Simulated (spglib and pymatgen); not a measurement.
## Ca2Zn3Ga in Cm

```cif
data_Ca4Ga2Zn6
_chemical_formula_sum 'Ca4 Zn6 Ga2'
_space_group_name_H-M_alt 'Cm'
_space_group_IT_number 8
_space_group_name_Hall 'C -2y'
_cell_length_a 10.54432
_cell_length_b 4.46191
_cell_length_c 7.29802
_cell_angle_alpha 90.000
_cell_angle_beta 133.396
_cell_angle_gamma 90.000
loop_
_atom_site_label
_atom_site_type_symbol
_atom_site_symmetry_multiplicity
_atom_site_Wyckoff_symbol
_atom_site_fract_x
_atom_site_fract_y
_atom_site_fract_z
_atom_site_occupancy
Ca1 Ca 2 a 0.04398 0.50000 0.79478 1
Ca2 Ca 2 a 0.45543 0.00000 0.20354 1
Zn1 Zn 2 a 0.33795 0.50000 0.38930 1
Zn2 Zn 2 a 0.33448 0.50000 0.78138 1
Zn3 Zn 2 a 0.16438 0.00000 0.22572 1
Ga1 Ga 2 a 0.16379 0.00000 0.60527 1
```

Q: How many optical modes are there at Γ, of which symmetry, and which show in IR and Raman spectra?

A: Point group m, 6 atoms in the primitive cell, 18 modes. Γ = 12A' + 6A''. Acoustic: 2A' + A''. IR active: 10A' + 5A''. Raman active: 10A' + 5A''. Silent: none. (Labels as in phonopy's character tables, standard setting.)

Q: State what symmetry allows for the dielectric, piezoelectric and elastic tensors.

A: 
| Quantity | Result |
|---|---|
| Point group | m |
| Centre of inversion | no |
| Chiral (Sohncke) group | no |
| Spontaneous polarisation | allowed, components x, z |
| Dielectric tensor | 4 independent; non-zero ε11, ε22, ε33, ε13 |
| Piezoelectric tensor | 10 independent; non-zero d11, d12, d13, d15, d24, d26, d31, d32, d33, d35 |
| Elastic tensor | 13 independent; non-zero C11, C12, C13, C15, C22, C23, C25, C33, C35, C44, C46, C55, C66 |

(Cartesian frame: b along y, a along x; Voigt indices.)

Structure: Materials Project mp-1227661, relaxed with DFT. Analysis: spglib and pymatgen, 0.01 Å.
